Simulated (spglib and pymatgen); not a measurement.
## Y₅Mg₈Cu₅ in Pmma

Space group Pmma (No. 51); a = 26.3906 Å, b = 4.0059 Å, c = 7.4177 Å, α = 90.00°, β = 90.00°, γ = 90.00°

| atom | site | symmetry | x | y | z |
|---|---|---|---|---|---|
| Y | 4j | .m. | 0.1500 | 0.5000 | 0.4270 |
| Y | 2f | mm2 | 0.7500 | 0.5000 | 0.1986 |
| Y | 4j | .m. | 0.6056 | 0.5000 | 0.0759 |
| Mg | 4i | .m. | 0.1900 | 0.0000 | 0.0944 |
| Mg | 4j | .m. | 0.0236 | 0.5000 | 0.2998 |
| Mg | 4i | .m. | 0.0613 | 0.0000 | 0.5972 |
| Mg | 2e | mm2 | 0.2500 | 0.0000 | 0.4609 |
| Mg | 2a | .2/m. | 0.0000 | 0.0000 | 0.0000 |
| Cu | 2f | mm2 | 0.2500 | 0.5000 | 0.2176 |
| Cu | 4i | .m. | 0.0888 | 0.0000 | 0.2163 |
| Cu | 4i | .m. | 0.1671 | 0.0000 | 0.7168 |

Problem. Generate every atomic position in the conventional cell.

Solution. 36 atoms, in fractional coordinates:

```
atom       x       y       z
----  ------  ------  ------
Y     0.1500  0.5000  0.4270
Y     0.3500  0.5000  0.4270
Y     0.6500  0.5000  0.5730
Y     0.8500  0.5000  0.5730
Y     0.2500  0.5000  0.8014
Y     0.7500  0.5000  0.1986
Y     0.1056  0.5000  0.9241
Y     0.3944  0.5000  0.9241
Y     0.6056  0.5000  0.0759
Y     0.8944  0.5000  0.0759
Mg    0.1900  0.0000  0.0944
Mg    0.3100  0.0000  0.0944
Mg    0.6900  0.0000  0.9056
Mg    0.8100  0.0000  0.9056
Mg    0.0236  0.5000  0.2998
Mg    0.4764  0.5000  0.2998
Mg    0.5236  0.5000  0.7002
Mg    0.9764  0.5000  0.7002
Mg    0.0613  0.0000  0.5972
Mg    0.4387  0.0000  0.5972
Mg    0.5613  0.0000  0.4028
Mg    0.9387  0.0000  0.4028
Mg    0.2500  0.0000  0.4609
Mg    0.7500  0.0000  0.5391
Mg    0.0000  0.0000  0.0000
Mg    0.5000  0.0000  0.0000
Cu    0.2500  0.5000  0.2176
Cu    0.7500  0.5000  0.7824
Cu    0.0888  0.0000  0.2163
Cu    0.4112  0.0000  0.2163
Cu    0.5888  0.0000  0.7837
Cu    0.9112  0.0000  0.7837
Cu    0.1671  0.0000  0.7168
Cu    0.3329  0.0000  0.7168
Cu    0.6671  0.0000  0.2832
Cu    0.8329  0.0000  0.2832
```

The structure is the DFT-relaxed one (GGA, GGA+U or r2SCAN) of Materials Project entry mp-646125. (spglib and pymatgen; tolerance 0.01 Å.)
